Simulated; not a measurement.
Scan of H2Al, doublet: map of symmetric stretch and bend. Scanned: Al-H bond length and H-Al-H angle.

Cartesian coordinates as functions of the variables (Å; names that start with a are angles):
```
Al  0  0  0
H  r*sin(a/2)  0  r*cos(a/2)
H  -r*sin(a/2)  0  r*cos(a/2)
```

Calculation: CCSDT(Q) on UHF/cc-pVDZ, frozen core.

Energy in eV above the lowest grid point; x is the Al-H bond length (Å), y the H-Al-H angle (°).

```
y \ x    1.36   1.43   1.52   1.59   1.67   1.77   1.82   1.93   2.01   2.08   2.16
------  -----  -----  -----  -----  -----  -----  -----  -----  -----  -----  -----
180     1.803  1.308  1.016  0.987  1.106  1.412  1.610  1.884  2.005  2.134  2.300
170.52  1.727  1.222  0.913  0.866  0.953  1.195  1.341  1.661  1.873  2.049  2.247
160.83  1.547  1.025  0.692  0.623  0.685  0.902  1.045  1.395  1.657  1.881  2.126
151.72  1.360  0.826  0.478  0.398  0.452  0.667  0.814  1.186  1.475  1.727  2.004
140.72  1.171  0.628  0.268  0.182  0.233  0.450  0.602  0.993  1.303  1.576  1.880
132.01  1.071  0.522  0.156  0.067  0.116  0.334  0.488  0.889  1.208  1.492  1.810
120.56  1.025  0.469  0.095  0.000  0.044  0.260  0.414  0.820  1.146  1.437  1.764
110.17  1.082  0.516  0.131  0.030  0.067  0.276  0.428  0.830  1.155  1.447  1.777
99.88   1.247  0.668  0.268  0.155  0.181  0.378  0.524  0.916  1.235  1.522  1.846
91.68   1.468  0.876  0.458  0.334  0.347  0.529  0.668  1.046  1.355  1.634  1.950
80.01   1.935  1.320  0.875  0.728  0.717  0.870  0.995  1.342  1.629  1.890  2.185
70      2.486  1.851  1.379  1.211  1.176  1.297  1.407  1.719  1.981  2.219  2.490
```

Points that lie below all their neighbours on the grid: x = 1.59, y = 120.56 (0.000 eV).
